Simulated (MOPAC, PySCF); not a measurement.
[Sc(N(CH3)2)2(Br)], neutral singlet in the gas phase. 

Cartesian coordinates (Å):
```xyz
20

Sc     0.0816     0.1546     0.3025
N     -1.3609     1.4257    -0.1575
C     -1.3598     2.5738    -1.0337
C     -2.6467     1.1964     0.4773
H     -2.1021     2.4750    -1.8649
H     -1.6145     3.5198    -0.4938
H     -0.3628     2.7218    -1.5002
H     -2.9718     2.0642     1.1034
H     -3.4610     1.0150    -0.2677
H     -2.6045     0.3063     1.1440
N      1.8640     0.3510    -0.5297
C      2.3499     1.3000    -1.5040
C      2.8747    -0.6058    -0.1151
H      3.2081     1.9045    -1.1174
H      2.7102     0.8017    -2.4385
H      1.5529     2.0143    -1.8007
H      3.2621    -1.2119    -0.9715
H      3.7607    -0.1101     0.3542
H      2.4604    -1.3186     0.6324
Br    -0.3500    -1.7068     1.9429
```
Charge 0, multiplicity 1.

All levels are single points at this geometry (PBE-D3(BJ)/def2-SVP); Pople sets use spherical d functions. Orbital energies aren't observables, and empty levels follow the basis.

SVWN5/6-31G* (LANL2DZ on Sc) in PySCF gives dipole (D) = 4.07.

Problem. Estimate the dipole (D) from each of these levels: PBE-D3(BJ)/def2-TZVP in PySCF; TPSSh-D3(BJ)/def2-TZVP in PySCF; B3LYP/3-21G in PySCF; B3LYP/6-311+G** (LANL2DZ on Br, Sc) in PySCF; B3LYP/6-31G* (LANL2DZ on Sc) in PySCF; BP86/6-31G* (LANL2DZ on Sc) in PySCF; M06-2X/6-31G* (LANL2DZ on Sc) in PySCF; HF/3-21G in PySCF; HF/6-31G* (LANL2DZ on Sc) in PySCF; HF/STO-3G in PySCF; PM6 in MOPAC; PM7 in MOPAC.

Solution. 
```json
[
 {"level": "PBE-D3(BJ)/def2-TZVP in PySCF", "dipole (D)": "3.41"},
 {"level": "TPSSh-D3(BJ)/def2-TZVP in PySCF", "dipole (D)": "3.44"},
 {"level": "B3LYP/3-21G in PySCF", "dipole (D)": "4.01"},
 {"level": "B3LYP/6-311+G** (LANL2DZ on Br, Sc) in PySCF", "dipole (D)": "3.79"},
 {"level": "B3LYP/6-31G* (LANL2DZ on Sc) in PySCF", "dipole (D)": "4.02"},
 {"level": "BP86/6-31G* (LANL2DZ on Sc) in PySCF", "dipole (D)": "4.07"},
 {"level": "M06-2X/6-31G* (LANL2DZ on Sc) in PySCF", "dipole (D)": "4.11"},
 {"level": "HF/3-21G in PySCF", "dipole (D)": "4.10"},
 {"level": "HF/6-31G* (LANL2DZ on Sc) in PySCF", "dipole (D)": "3.82"},
 {"level": "HF/STO-3G in PySCF", "dipole (D)": "1.69"},
 {"level": "PM6 in MOPAC", "dipole (D)": "4.09"},
 {"level": "PM7 in MOPAC", "dipole (D)": "3.85"}
]
```
